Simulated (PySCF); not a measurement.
Gas-phase reaction: AlH + NH3 + 2 C3H8 = Al(CH3)2NH2 + 4 CH3

Method: PySCF energies plus ideal-gas RRHO corrections (1 bar). † marks an energy on the PBE0/def2-TZVP geometry and frequencies; other levels use their own. MP2 and CCSD(T) freeze the core. Open shells (unrestricted): CH3 (multiplicity 2); the rest are closed-shell singlets. B3LYP is the form with VWN-RPA correlation. Al(CH3)2NH2: computed as isolated molecules; such fragments, hydroxides, amides, oligomers or adducts are transient or little studied in the gas. MP2 isn't extrapolated to the basis-set limit. CCSD(T) isn't extrapolated to the basis-set limit.

```json
[
 {"level": "B3LYP/def2-TZVP†", "ΔH°(298 K), kJ": "415"},
 {"level": "BLYP/def2-TZVP†", "ΔH°(298 K), kJ": "…"},
 {"level": "CCSD(T)/def2-SVP†", "ΔH°(298 K), kJ": "…"},
 {"level": "HF/def2-TZVP†", "ΔH°(298 K), kJ": "217"},
 {"level": "MP2/def2-TZVPP†", "ΔH°(298 K), kJ": "…"},
 {"level": "PBE0/def2-SVP†", "ΔH°(298 K), kJ": "472"},
 {"level": "PBE0/def2-TZVP", "ΔH°(298 K), kJ": "441"},
 {"level": "ωB97X-V/def2-TZVP†", "ΔH°(298 K), kJ": "…"}
]
```

Question: Fill in the missing entries.

Answer: 
- BLYP/def2-TZVP†, ΔH°(298 K), kJ: 410
- CCSD(T)/def2-SVP†, ΔH°(298 K), kJ: 482
- MP2/def2-TZVPP†, ΔH°(298 K), kJ: 459
- ωB97X-V/def2-TZVP†, ΔH°(298 K), kJ: 463
